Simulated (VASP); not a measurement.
# A VASP study of Ca2AsF (revPBE): structure first, properties next, part 4 of 6

Aim: relax Ca2AsF, then compute properties on the relaxed cell. The cell is invented: it takes the structure of a Materials Project entry for Ca2NF (space group 166 there), with some of its atoms replaced by other elements, volume scaled by an estimate. It may not be a known or stable phase.

VASP 6.6.1, plane waves and PAW; the level of theory is named at each step.

So far, gap on the k-mesh (eV): step 2 (rough relaxation of the start cell) 0.866; step 3 (relaxing cell and atoms (revPBE)) 0.925; step 4 (second relaxation) 0.925. The relaxed cell has a = 4.223, c = 18.517 Å (conventional setting).

## 7. Total and projected DOS (revPBE)

Level of this step: revPBE; plane waves and PAW (As, Ca_sv, F); invented cell (VASP).

A density of states needs more k-points than a total energy; ISMEAR = -5 takes tetrahedra, and LORBIT projects the states on the PAW spheres. The mesh is finer than in the run before.

INCAR reads:

```
SYSTEM = Ca2AsF
PREC = Accurate
ENCUT = 520
EDIFF = 1E-06
NELM = 100
ISMEAR = -5
SIGMA = 0.05
LREAL = .FALSE.
ALGO = Normal
GGA = RE
NBANDS = 30
LORBIT = 11
LWAVE = .FALSE.
LCHARG = .FALSE.
KPAR = 2
NEDOS = 2001
```

POSCAR reads:

```
Ca2AsF
1.0
    2.1113442340      1.2189849389      6.1721939829
   -2.1113442340      1.2189849389      6.1721939829
    0.0000000000     -2.4379698778      6.1721939829
As Ca F
1 2 1
Direct
    0.0000000000      0.0000000000      0.0000000000
    0.2510598240      0.2510598240      0.2510598240
    0.7489401760      0.7489401760      0.7489401760
    0.5000000000      0.5000000000      0.5000000000
```

KPOINTS reads:

```
Automatic mesh
0
Gamma
9 9 9
0 0 0
```

PAW data sets: As, Ca_sv and F (PBE family, release 64).

On the command line:

```bash
> mpirun -np 2 vasp_std
```

The program printed:

```text
[... set-up lines as in an earlier step ...]
 entering main loop
       N       E                     dE             d eps       ncg     rms          rms(c)
DAV:   1     0.286844698584E+03    0.28684E+03   -0.15293E+04  5100   0.101E+03
DAV:   2     0.156416711471E+01   -0.28528E+03   -0.27135E+03  5686   0.301E+02
DAV:   3    -0.169480474495E+02   -0.18512E+02   -0.18262E+02  7470   0.698E+01
DAV:   4    -0.186731443780E+02   -0.17251E+01   -0.17157E+01  8130   0.137E+01
DAV:   5    -0.186960673793E+02   -0.22923E-01   -0.22922E-01  6688   0.174E+00    0.766E+00
DAV:   6    -0.173916681134E+02    0.13044E+01   -0.32969E+00  5888   0.801E+00    0.387E+00
DAV:   7    -0.172705635765E+02    0.12110E+00   -0.32121E-01  7264   0.346E+00    0.198E+00
DAV:   8    -0.172648954278E+02    0.56681E-02   -0.10026E-01  6206   0.174E+00    0.563E-01
DAV:   9    -0.172755884923E+02   -0.10693E-01   -0.24078E-02  6878   0.815E-01    0.186E-01
DAV:  10    -0.172776916352E+02   -0.21031E-02   -0.22574E-03  5954   0.259E-01    0.903E-02
DAV:  11    -0.172780629965E+02   -0.37136E-03   -0.62109E-04  5824   0.124E-01    0.170E-02
DAV:  12    -0.172780927142E+02   -0.29718E-04   -0.78355E-05  5944   0.545E-02    0.528E-03
DAV:  13    -0.172780956649E+02   -0.29507E-05   -0.79824E-06  7038   0.139E-02    0.327E-03
DAV:  14    -0.172780962679E+02   -0.60298E-06   -0.16778E-06  5194   0.722E-03
   1 F= -.17278096E+02 E0= -.17278096E+02  d E =0.000000E+00
```

Wall time 3.6 min (2 MPI ranks of Intel Xeon 6975P-C (Granite Rapids), shared host); peak memory 0.98 GiB; 7.2 min of CPU time.

From OUTCAR (step 7):

```text
   k-points           NKPTS =     85   k-points in BZ     NKDIM =     85   number of bands    NBANDS=     30

   NELECT =      32.0000    total number of electrons

 E-fermi :   2.7046

 k-point     1 :       0.0000    0.0000    0.0000
  band No.  band energies     occupation
    ...
     12      -2.2110      2.00000
     13      -2.2109      2.00000
     14       1.2486      2.00000
     15       2.6810      2.00000
     16       2.6810      2.00000
     17       3.6064      0.00000
     18       5.6625      0.00000
     19       5.6625      0.00000
     20       6.2716      0.00000
     21       6.7322      0.00000
    ...

  Total        0.0004793      0.0004793     -0.0130997     -0.0000000      0.0000000      0.0000000
  in kB        0.0080578      0.0080577     -0.2202040     -0.0000000      0.0000000      0.0000000
  external PRESSURE =      -0.0680295 kB  Pullay stress =       0.0000000 kB

 POSITION                                       TOTAL-FORCE (eV/Angst)
 -----------------------------------------------------------------------------------
      0.00000      0.00000      0.00000        -0.000000     -0.000000     -0.000000
      0.00000      0.00000      4.64877        -0.000000     -0.000000     -0.011799
      0.00000      0.00000     13.86781        -0.000000     -0.000000      0.011799
      0.00000      0.00000      9.25829         0.000000      0.000000     -0.000000
 -----------------------------------------------------------------------------------
    total drift:                                0.000000      0.000000     -0.000000

  FREE ENERGIE OF THE ION-ELECTRON SYSTEM (eV)
  ---------------------------------------------------
  free  energy   TOTEN  =       -17.2780962679 eV

  energy  without entropy=      -17.2780962679  energy(sigma->0) =      -17.27809627

[... 6 parts as in an earlier step ...]

[... 10 further parts left out ...]
```

Numbers from this step:

```
irreducible k-points           : 85
Fermi energy                   : 2.705 eV
pressure                       : -0.006803 GPa
gap on the k-mesh              : 0.9254 eV
least direct gap on the k-mesh : 0.9254 eV
```

The density of states has structure finer than the step of the table below, so its rows give means over 0.5 eV, whole bins alone (the curve runs from -12.0 to 4.15 eV). Peaks (eV: height): total -5.17: 11.6, -4.92: 19.4, -4.75: 14.3, -1.06: 8.89; Ca d -1.06: 0.607, 2.13: 1.01, 2.81: 1.91, 3.40: 2.07; F p -5.17: 7.76, -4.92: 14.0, -4.75: 10.2; As p -1.81: 1.05, -1.06: 2.48, -0.38: 1.19; Ca p -8.78: 0.131, -1.81: 0.0881, -1.06: 0.202, 2.72: 0.103.

States under -12.0 eV and over 4.2 eV are left out. Table of density of states by energy, zero at the valence-band top; means over each step; values in states/eV/cell:

```csv
energy (eV),total,Ca d,F p,As p,Ca p,Ca s,As s
-10.0,0,0,0,0,0,0,0
-9.5,0.0783,1.3e-4,1.4e-4,1.1e-5,9.8e-4,0.00122,0.0432
-9.0,3.13,0.0289,0.00355,6.6e-4,0.0477,0.0217,1.82
-8.5,0.792,0.0110,3.4e-4,5.0e-5,0.0132,0.00126,0.476
-8.0,0,0,0,0,0,0,0
-7.5,0,0,0,0,0,0,0
-7.0,0,0,0,0,0,0,0
-6.5,0,0,0,0,0,0,0
-6.0,0,0,0,0,0,0,0
-5.5,0.153,6.2e-4,0.101,4.6e-4,7.6e-4,0.00110,2.0e-4
-5.0,10.7,0.0650,7.49,0.0143,0.0402,0.0249,0.0137
-4.5,1.19,0.00666,0.848,0.00139,0.00516,8.8e-4,0.00152
-4.0,0,0,0,0,0,0,0
-3.5,0,0,0,0,0,0,0
-3.0,0,0,0,0,0,0,0
-2.5,1.6e-4,0,0,3.3e-5,0,6.6e-6,0
-2.0,2.06,0.0726,0.0485,0.494,0.0414,0.0772,0.00575
-1.5,2.18,0.104,0.0668,0.533,0.0330,0.0720,0.0101
-1.0,4.16,0.293,0.0829,1.17,0.0923,0.0480,0.00816
-0.5,2.69,0.296,0.0101,0.853,0.0514,0.0119,0.00379
0.0,0.905,0.123,0.00465,0.303,0.0107,8.1e-4,3.2e-4
0.5,0,0,0,0,0,0,0
1.0,0.0378,0.00108,5.0e-4,9.0e-4,0.00148,0.00228,0.00156
1.5,0.487,0.0724,0.0107,0.0103,0.0152,0.0173,0.00900
2.0,2.63,0.746,0.0798,0.0365,0.0439,0.0452,0.0121
2.5,2.42,0.818,0.0646,0.0349,0.0339,0.0317,0.00635
3.0,4.02,1.57,0.0858,0.0809,0.0547,0.0352,0.00595
3.5,3.09,1.48,0.0996,0.0779,0.0258,0.0204,0.00516
```

The gap on this mesh is 0.93 eV. In the top eV of the valence band the largest shares in the PAW spheres are As p 31 % and Ca d 11 %. The rest lies in smaller channels or between the spheres.

## 8. Vibrations at Γ (revPBE)

Zone-centre modes test whether the atoms sit at a minimum within this cell. IBRION = 8 takes the force constants from linear response, which needs tightly converged orbitals.

INCAR reads:

```
SYSTEM = Ca2AsF
PREC = Accurate
ENCUT = 520
EDIFF = 1E-08
NELM = 100
ISMEAR = 0
SIGMA = 0.05
LREAL = .FALSE.
ALGO = Normal
GGA = RE
NBANDS = 22
LORBIT = 11
LWAVE = .FALSE.
LCHARG = .FALSE.
KPAR = 2
IBRION = 8
ISIF = 2
```

POSCAR is that of step 7.

KPOINTS reads:

```
Automatic mesh
0
Gamma
6 6 6
0 0 0
```

On the command line:

```bash
> mpirun -np 2 vasp_std
```

The program printed:

```text
[... set-up lines as in an earlier step ...]
 entering main loop
       N       E                     dE             d eps       ncg     rms          rms(c)
[... 12 cycles as in an earlier step ...]
DAV:  13    -0.172769913944E+02    0.11031E-05   -0.32505E-05  2308   0.231E-02    0.349E-03
DAV:  14    -0.172769926568E+02   -0.12623E-05   -0.30615E-06  1744   0.112E-02    0.166E-03
DAV:  15    -0.172769927485E+02   -0.91673E-07   -0.10116E-06  1802   0.543E-03    0.712E-04
DAV:  16    -0.172769926784E+02    0.70094E-07   -0.92906E-08  1700   0.208E-03    0.143E-04
DAV:  17    -0.172769927195E+02   -0.41188E-07   -0.64257E-09  1282   0.715E-04    0.610E-05
DAV:  18    -0.172769927194E+02    0.16371E-09   -0.13799E-09  1220   0.315E-04
   1 F= -.17276993E+02 E0= -.17276993E+02  d E =-.637591E-18
 Linear response reoptimize wavefunctions to high precision
DAV:   1    -0.172769927257E+02   -0.62755E-08   -0.64411E-10  1254   0.191E-04
DAV:   2    -0.172769927257E+02   -0.40927E-11   -0.21827E-10  1208   0.886E-05
 Linear response DOF=           6
 Linear response progress:
  Degree of freedom:   1/  6
       N       E                     dE             d eps       ncg     rms          rms(c)
RMM:   1    -0.492823237373E-01   -0.49282E-01    0.31532E-02  6641   0.664E-01
RMM:   2    -0.472684915734E-01    0.20138E-02   -0.33347E-03  6071   0.162E-01    0.675E-02
RMM:   3    -0.477826070097E-01   -0.51412E-03   -0.10622E-03  5987   0.820E-02    0.422E-02
RMM:   4    -0.484555877322E-01   -0.67298E-03   -0.37805E-04  5909   0.667E-02    0.106E-02
RMM:   5    -0.484939357254E-01   -0.38348E-04   -0.11755E-04  6480   0.257E-02    0.633E-03
RMM:   6    -0.485721991000E-01   -0.78263E-04   -0.34518E-05  6403   0.141E-02    0.143E-03
RMM:   7    -0.485412360123E-01    0.30963E-04   -0.17109E-05  7156   0.738E-03    0.803E-04
RMM:   8    -0.485494477452E-01   -0.82117E-05   -0.14134E-05  7064   0.458E-03    0.434E-04
RMM:   9    -0.485498652956E-01   -0.41755E-06   -0.12975E-06  7285   0.280E-03    0.320E-04
RMM:  10    -0.485535896543E-01   -0.37244E-05   -0.55881E-06  7395   0.180E-03    0.136E-04
RMM:  11    -0.485551383115E-01   -0.15487E-05   -0.49614E-07  7310   0.115E-03    0.142E-04
RMM:  12    -0.485564529989E-01   -0.13147E-05   -0.21892E-06  6596   0.849E-04    0.141E-05
RMM:  13    -0.485562011999E-01    0.25180E-06   -0.29277E-07  7577   0.551E-04    0.459E-05
RMM:  14    -0.485564223382E-01   -0.22114E-06   -0.10740E-06  7301   0.384E-04    0.239E-05
RMM:  15    -0.485566008078E-01   -0.17847E-06   -0.28473E-07  7262   0.278E-04    0.234E-05
RMM:  16    -0.485567524178E-01   -0.15161E-06   -0.49982E-07  6803   0.216E-04    0.100E-05
RMM:  17    -0.485568707360E-01   -0.11832E-06   -0.13225E-07  7263   0.167E-04    0.122E-05
RMM:  18    -0.485569074562E-01   -0.36720E-07   -0.28647E-07  7628   0.132E-04    0.685E-06
RMM:  19    -0.485569264694E-01   -0.19013E-07   -0.34219E-08  7318   0.110E-04    0.729E-06
RMM:  20    -0.485569390834E-01   -0.12614E-07   -0.19192E-07  6993   0.963E-05    0.538E-06
RMM:  21    -0.485569522646E-01   -0.13181E-07   -0.10033E-09  6928   0.873E-05    0.563E-06
RMM:  22    -0.485569721889E-01   -0.19924E-07   -0.97230E-08  6910   0.818E-05    0.419E-06
RMM:  23    -0.485570045485E-01   -0.32360E-07    0.35135E-09  6814   0.785E-05    0.285E-06
RMM:  24    -0.485570256109E-01   -0.21062E-07   -0.91181E-08  6989   0.748E-05    0.145E-06
RMM:  25    -0.485570239622E-01    0.16487E-08    0.73497E-09  6536   0.725E-05    0.861E-07
 first order change of Fermi-energy   0.39304E-01
 force on displaced ion       1 direction 1 :  -5.745   0.000   0.000
 Linear response progress:
  Degree of freedom:   2/  6
       N       E                     dE             d eps       ncg     rms          rms(c)
RMM:   1    -0.566433944636E-01   -0.56643E-01    0.43171E-02  3535   0.674E-01
RMM:   2    -0.555930190764E-01    0.10504E-02   -0.38187E-03  2580   0.180E-01    0.850E-02
RMM:   3    -0.553067914999E-01    0.28623E-03   -0.12367E-03  2595   0.133E-01    0.357E-02
RMM:   4    -0.555152376740E-01   -0.20845E-03   -0.67450E-04  2925   0.785E-02    0.138E-02
RMM:   5    -0.554884197233E-01    0.26818E-04   -0.21351E-04  2701   0.370E-02    0.541E-03
RMM:   6    -0.555337925974E-01   -0.45373E-04   -0.14743E-05  3038   0.172E-02    0.204E-03
RMM:   7    -0.555196465636E-01    0.14146E-04    0.18514E-05  3252   0.809E-03    0.109E-03
RMM:   8    -0.555290624115E-01   -0.94158E-05    0.32920E-05  3246   0.461E-03    0.298E-04
RMM:   9    -0.555281710589E-01    0.89135E-06    0.25558E-05  3431   0.245E-03    0.164E-04
RMM:  10    -0.555299209427E-01   -0.17499E-05    0.14667E-05  3528   0.141E-03    0.100E-04
RMM:  11    -0.555303266122E-01   -0.40567E-06    0.84773E-06  3577   0.851E-04    0.851E-05
RMM:  12    -0.555306933586E-01   -0.36675E-06    0.46559E-06  3404   0.555E-04    0.714E-05
RMM:  13    -0.555310594538E-01   -0.36610E-06    0.33557E-06  3451   0.381E-04    0.296E-05
RMM:  14    -0.555310715384E-01   -0.12085E-07    0.15814E-06  3589   0.255E-04    0.285E-05
RMM:  15    -0.555310684438E-01    0.30946E-08    0.14607E-06  3518   0.186E-04    0.201E-05
RMM:  16    -0.555310862939E-01   -0.17850E-07    0.70355E-07  3596   0.143E-04    0.218E-05
RMM:  17    -0.555311032956E-01   -0.17002E-07    0.72511E-07  3423   0.118E-04    0.245E-05
RMM:  18    -0.555310124547E-01    0.90841E-07    0.54424E-07  3132   0.107E-04    0.160E-05
RMM:  19    -0.555309944435E-01    0.18011E-07    0.43038E-07  3281   0.944E-05    0.141E-05
RMM:  20    -0.555309717194E-01    0.22724E-07    0.41506E-07  3214   0.873E-05    0.109E-05
RMM:  21    -0.555309618671E-01    0.98523E-08    0.37177E-07  3162   0.845E-05    0.656E-06
RMM:  22    -0.555309693988E-01   -0.75317E-08    0.21336E-07  3107   0.796E-05    0.433E-06
RMM:  23    -0.555309717711E-01   -0.23723E-08    0.28557E-07  3068   0.774E-05    0.304E-06
RMM:  24    -0.555309793326E-01   -0.75615E-08    0.10238E-07  2786   0.758E-05    0.260E-06
RMM:  25    -0.555309824106E-01   -0.30781E-08    0.18241E-07  2689   0.750E-05    0.263E-06
RMM:  26    -0.555309829020E-01   -0.49131E-09    0.96934E-08  2662   0.744E-05    0.253E-06
 first order change of Fermi-energy  -0.94730E-01
 force on displaced ion       1 direction 3 :   0.000  -0.000  -6.449
 Linear response progress:
  Degree of freedom:   3/  6
       N       E                     dE             d eps       ncg     rms          rms(c)
RMM:   1    -0.458542413073E+00   -0.45854E+00    0.14666E+00  5055   0.115E+01
RMM:   2    -0.408644195132E+00    0.49898E-01   -0.15610E-01  7929   0.260E+00    0.184E-01
RMM:   3    -0.408982157961E+00   -0.33796E-03   -0.23426E-02 10258   0.740E-01    0.130E-01
RMM:   4    -0.409972602378E+00   -0.99044E-03   -0.47328E-03 11880   0.306E-01    0.764E-02
RMM:   5    -0.410276352025E+00   -0.30375E-03   -0.89273E-04 11864   0.140E-01    0.181E-02
RMM:   6    -0.410343731396E+00   -0.67379E-04   -0.38704E-04 12313   0.727E-02    0.196E-02
RMM:   7    -0.410367490821E+00   -0.23759E-04   -0.14965E-04 12570   0.320E-02    0.115E-02
RMM:   8    -0.410372171298E+00   -0.46805E-05   -0.14965E-04 12801   0.202E-02    0.193E-03
RMM:   9    -0.410364844208E+00    0.73271E-05   -0.11881E-04 12228   0.120E-02    0.244E-03
RMM:  10    -0.410364938031E+00   -0.93823E-07   -0.89784E-05 13231   0.820E-03    0.195E-03
RMM:  11    -0.410362725748E+00    0.22123E-05   -0.75071E-05 12283   0.632E-03    0.477E-04
RMM:  12    -0.410363063106E+00   -0.33736E-06   -0.55673E-05 13139   0.483E-03    0.140E-04
RMM:  13    -0.410363167171E+00   -0.10406E-06   -0.43496E-05 12974   0.391E-03    0.130E-04
RMM:  14    -0.410363259450E+00   -0.92279E-07   -0.34588E-05 12745   0.330E-03    0.123E-04
RMM:  15    -0.410363363660E+00   -0.10421E-06   -0.28286E-05 12783   0.284E-03    0.131E-04
 first order change of Fermi-energy  -0.57981E-01
 force on displaced ion       2 direction 1 :  -2.601   0.002  -0.001
 Linear response progress:
  Degree of freedom:   4/  6
       N       E                     dE             d eps       ncg     rms          rms(c)
RMM:   1    -0.468242287304E+00   -0.46824E+00    0.13861E+00  1557   0.108E+01
RMM:   2    -0.435322459070E+00    0.32920E-01   -0.12293E-01  2268   0.225E+00    0.189E-01
RMM:   3    -0.436818039798E+00   -0.14956E-02   -0.18741E-02  2716   0.642E-01    0.143E-01
RMM:   4    -0.437617279742E+00   -0.79924E-03   -0.28786E-03  3235   0.267E-01    0.726E-02
RMM:   5    -0.437952457695E+00   -0.33518E-03   -0.82474E-04  3451   0.108E-01    0.245E-02
RMM:   6    -0.438064481445E+00   -0.11202E-03   -0.65847E-05  3554   0.435E-02    0.400E-03
RMM:   7    -0.438051735655E+00    0.12746E-04   -0.18006E-05  3571   0.216E-02    0.409E-03
RMM:   8    -0.438059856481E+00   -0.81208E-05   -0.74130E-06  3559   0.112E-02    0.107E-03
RMM:   9    -0.438058848006E+00    0.10085E-05   -0.36684E-06  3548   0.655E-03    0.414E-04
RMM:  10    -0.438056027635E+00    0.28204E-05   -0.17910E-06  3603   0.400E-03    0.560E-04
RMM:  11    -0.438057335015E+00   -0.13074E-05   -0.22053E-06  3611   0.285E-03    0.226E-04
RMM:  12    -0.438056992790E+00    0.34223E-06    0.45486E-07  3640   0.204E-03    0.711E-05
RMM:  13    -0.438057191238E+00   -0.19845E-06   -0.15214E-06  3719   0.152E-03    0.663E-05
RMM:  14    -0.438057346299E+00   -0.15506E-06   -0.47269E-07  3686   0.118E-03    0.711E-05
RMM:  15    -0.438057254424E+00    0.91875E-07   -0.82930E-07  3539   0.967E-04    0.120E-04
RMM:  16    -0.438057482840E+00   -0.22842E-06   -0.79580E-07  3461   0.813E-04    0.107E-04
RMM:  17    -0.438057732230E+00   -0.24939E-06   -0.83190E-07  3450   0.694E-04    0.889E-05
RMM:  18    -0.438057859513E+00   -0.12728E-06   -0.19105E-07  3594   0.595E-04    0.785E-05
RMM:  19    -0.438058075960E+00   -0.21645E-06   -0.21641E-07  3430   0.528E-04    0.489E-05
RMM:  20    -0.438058375696E+00   -0.29974E-06   -0.12257E-07  3356   0.479E-04    0.158E-05
RMM:  21    -0.438058431936E+00   -0.56239E-07   -0.23244E-07  3498   0.415E-04    0.111E-05
RMM:  22    -0.438058473979E+00   -0.42044E-07   -0.72704E-08  3512   0.373E-04    0.732E-06
RMM:  23    -0.438058464189E+00    0.97899E-08   -0.12375E-07  3503   0.339E-04    0.358E-06
RMM:  24    -0.438058482589E+00   -0.18399E-07   -0.59328E-08  3570   0.312E-04    0.281E-06
RMM:  25    -0.438058536240E+00   -0.53651E-07   -0.53956E-08  3419   0.292E-04    0.515E-06
RMM:  26    -0.438058491887E+00    0.44353E-07   -0.33536E-08  3382   0.272E-04    0.689E-06
RMM:  27    -0.438058509896E+00   -0.18009E-07    0.20709E-08  3525   0.255E-04    0.607E-06
RMM:  28    -0.438058517100E+00   -0.72041E-08   -0.10941E-08  3567   0.242E-04    0.724E-06
 first order change of Fermi-energy   0.17165E-01
 force on displaced ion       2 direction 3 :   0.000   0.000  -5.009
 Linear response progress:
  Degree of freedom:   5/  6
       N       E                     dE             d eps       ncg     rms          rms(c)
RMM:   1    -0.536771899309E+00   -0.53677E+00    0.69526E-01  5407   0.292E+00
RMM:   2    -0.535915728835E+00    0.85617E-03   -0.72500E-03  4793   0.396E-01    0.729E-02
RMM:   3    -0.537227626106E+00   -0.13119E-02   -0.10032E-03  5407   0.123E-01    0.433E-02
RMM:   4    -0.538894289510E+00   -0.16667E-02   -0.34712E-04  5545   0.805E-02    0.118E-02
RMM:   5    -0.539029340028E+00   -0.13505E-03   -0.10207E-04  6465   0.294E-02    0.505E-03
RMM:   6    -0.538957449187E+00    0.71891E-04   -0.18970E-05  6569   0.144E-02    0.136E-03
RMM:   7    -0.538965240270E+00   -0.77911E-05   -0.32004E-06  6945   0.639E-03    0.396E-04
RMM:   8    -0.538957280639E+00    0.79596E-05   -0.69755E-07  7436   0.323E-03    0.261E-04
RMM:   9    -0.538957332322E+00   -0.51682E-07    0.20730E-07  7470   0.163E-03    0.122E-04
RMM:  10    -0.538958156573E+00   -0.82425E-06    0.81358E-08  7642   0.841E-04    0.644E-05
RMM:  11    -0.538958126743E+00    0.29830E-07    0.87005E-09  7674   0.471E-04    0.407E-05
RMM:  12    -0.538958204201E+00   -0.77459E-07   -0.41998E-08  7493   0.305E-04    0.175E-05
RMM:  13    -0.538958228199E+00   -0.23998E-07    0.21813E-08  7723   0.215E-04    0.106E-05
RMM:  14    -0.538958226755E+00    0.14441E-08   -0.14849E-08  7732   0.171E-04    0.595E-06
 first order change of Fermi-energy   0.25592E-01
 force on displaced ion       4 direction 1 :   0.593  -0.000   0.000
 Linear response progress:
  Degree of freedom:   6/  6
       N       E                     dE             d eps       ncg     rms          rms(c)
RMM:   1    -0.544853065079E+00   -0.54485E+00    0.70140E-01  2485   0.291E+00
RMM:   2    -0.544753916887E+00    0.99148E-04   -0.75258E-03  2312   0.385E-01    0.688E-02
RMM:   3    -0.546046104119E+00   -0.12922E-02   -0.11015E-03  2648   0.120E-01    0.417E-02
RMM:   4    -0.547548032268E+00   -0.15019E-02   -0.31093E-04  2764   0.687E-02    0.122E-02
RMM:   5    -0.547750059589E+00   -0.20203E-03   -0.99070E-05  3032   0.288E-02    0.491E-03
RMM:   6    -0.547777173980E+00   -0.27114E-04   -0.23418E-05  3195   0.126E-02    0.181E-03
RMM:   7    -0.547762054884E+00    0.15119E-04   -0.63249E-06  3249   0.591E-03    0.466E-04
RMM:   8    -0.547759737346E+00    0.23175E-05   -0.31618E-06  3463   0.268E-03    0.204E-04
RMM:   9    -0.547760319867E+00   -0.58252E-06   -0.12114E-06  3558   0.128E-03    0.107E-04
RMM:  10    -0.547760781709E+00   -0.46184E-06   -0.57235E-07  3570   0.729E-04    0.473E-05
RMM:  11    -0.547761015854E+00   -0.23414E-06   -0.34833E-07  3555   0.449E-04    0.281E-05
RMM:  12    -0.547761168215E+00   -0.15236E-06   -0.14066E-07  3487   0.291E-04    0.178E-05
RMM:  13    -0.547761132773E+00    0.35442E-07   -0.88773E-08  3664   0.208E-04    0.949E-06
RMM:  14    -0.547761157643E+00   -0.24870E-07   -0.47673E-08  3606   0.157E-04    0.864E-06
RMM:  15    -0.547761167329E+00   -0.96860E-08   -0.23076E-08  3524   0.135E-04    0.474E-06
 first order change of Fermi-energy   0.10907E+00
 force on displaced ion       4 direction 3 :   0.000  -0.000  -1.246
 Linear response finished
```

Wall time 28 min (2 MPI ranks); peak memory 1.7 GiB; 55 min of CPU time.

(Part 4 of 6 ends here.)

[Lines on the potential files, build, host, timing and source positions are cut from VASP's logs without a mark.]

[Logs are printed without paths, hosts, clocks, repeated set-up lines and the standing remarks that a program may print on its own settings, such as how far it seeks lower states.]

[Hosts, paths, dates, database ids (printed as entryN), source tags and the programs' standing remarks are cut or masked in the printed files.]

[A measured line is paired with the nearest computed mode of its activity, which favours agreement.]

[In band tables of VASP the shares of atoms and orbitals are scaled to a sum of 1 inside the atoms' spheres.]
